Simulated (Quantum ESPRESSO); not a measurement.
## Quick settings and what they miss: ZnAg (P1, 2 atoms in the cell)

Self-consistent single point.

```xyz
2
Lattice="2.4873 -1.4363 0.0000 2.4873 1.4363 0.0000 -0.0290 0.0000 4.4176" Properties=species:S:1:pos:R:3 pbc="T T T"
Zn     1.6499     0.0620     1.0436
Ag     3.2957    -0.0620     3.3739
```

Level of theory: PBEsol, PSlibrary PAW (PBE) pseudopotentials (plane waves; Quantum ESPRESSO).

Base settings: ecutwfc = 50 Ry; ecutrho = 300 Ry; occupations = smearing; smearing = cold; degauss = 0.0073499 Ry; input_dft = pbesol; potentials = {Zn: Zn.pbe-dn-kjpaw_psl.1.0.0.UPF, Ag: Ag.pbe-n-kjpaw_psl.1.0.0.UPF}; K_POINTS = automatic 11 11 6 0 0 0; conv_thr = 1e-10 Ry.

Tight run (finer mesh or higher cutoff; not a proven limit): ecutwfc: 50 Ry → 70 Ry; ecutrho: 300 Ry → 420 Ry; conv_thr: 1e-10 Ry → 7.3e-11 Ry; K_POINTS: automatic 11 11 6 0 0 0 → automatic 15 15 9 0 0 0. It gave Fermi level (on the code's own zero) 12.30 eV; pressure -1.46 GPa; largest force (vector length) 0.692 eV/Å.

Quick runs, as changes from the base:
- A: the base itself
- B: ecutwfc: 50 Ry → 35 Ry; ecutrho: 300 Ry → 210 Ry; smearing: cold → gauss; degauss: 0.0073499 Ry → 0.019992 Ry; input_dft: pbesol → default; pseudopotentials: {Zn: Zn.pbe-dn-kjpaw_psl.1.0.0.UPF, Ag: Ag.pbe-n-kjpaw_psl.1.0.0.UPF} → {Zn: Zn.pz-dn-kjpaw_psl.1.0.0.UPF, Ag: Ag.pz-n-kjpaw_psl.1.0.0.UPF}; K_POINTS: automatic 11 11 6 0 0 0 → automatic 8 8 8 1 1 1 [LDA (PZ)]
- C: ecutwfc: 50 Ry → 25 Ry; ecutrho: 300 Ry → 150 Ry; input_dft: pbesol → default; pseudopotentials: {Zn: Zn.pbe-dn-kjpaw_psl.1.0.0.UPF, Ag: Ag.pbe-n-kjpaw_psl.1.0.0.UPF} → {Zn: Zn.pz-dn-kjpaw_psl.1.0.0.UPF, Ag: Ag.pz-n-kjpaw_psl.1.0.0.UPF}; K_POINTS: automatic 11 11 6 0 0 0 → automatic 2 2 2 0 0 0 [LDA (PZ)]
- D: smearing: cold → mp; degauss: 0.0073499 Ry → 0.019992 Ry; conv_thr: 1e-10 Ry → 7.3e-05 Ry; K_POINTS: automatic 11 11 6 0 0 0 → automatic 4 4 4 0 0 0
- E: ecutwfc: 50 Ry → 40 Ry; ecutrho: 300 Ry → 240 Ry; K_POINTS: automatic 11 11 6 0 0 0 → automatic 6 6 6 0 0 0
- F: ecutwfc: 50 Ry → 40 Ry; ecutrho: 300 Ry → 240 Ry; K_POINTS: automatic 11 11 6 0 0 0 → automatic 2 2 2 0 0 0

Energies are extrapolated to zero smearing width, which holds to low order in the width alone (under cold and Methfessel-Paxton smearing the free energy itself is taken).

Dashes: energy of B, C, another energy zero; time of C, D, E, F, under 30 s; pressure of D, not trusted under this conv_thr with d or f elements.

† marks runs with another functional, U, potentials or spin treatment: their distance from the tight run is not a convergence error alone.

The count of work is k-points × plane waves × bands × iterations; it is no time. Core times come from one kind of shared machine and are given to one figure; runs under 30 s give none.

The starting cell comes from a database of computed structures (which also holds hypothetical and non-ambient phases and stackings), without a prior relaxation at this level. Its atoms were displaced at random from the sites of space group no. 8. In the base run, with a pressure of about -4 GPa the cell is away from its equilibrium volume at this level.

```tsv
run	energy less tight (meV/atom)	pressure less tight (GPa)	largest miss in a force vector (eV/Å)	count of work / tight	core time / tight (rough)
A	53.4	-2.28	0.014	0.22	0.2
B†	–	-19.81	0.053	0.089	0.1
C†	–	-332.79	0.125	0.0022	–
D	-14.7	–	0.024	0.012	–
E	73.6	-0.68	0.011	0.048	–
F	1041.2	0.59	0.241	0.0042	–
```

Among the runs at the tight run's level, the energy misses run from 14.7 to 1041.2 meV/atom.
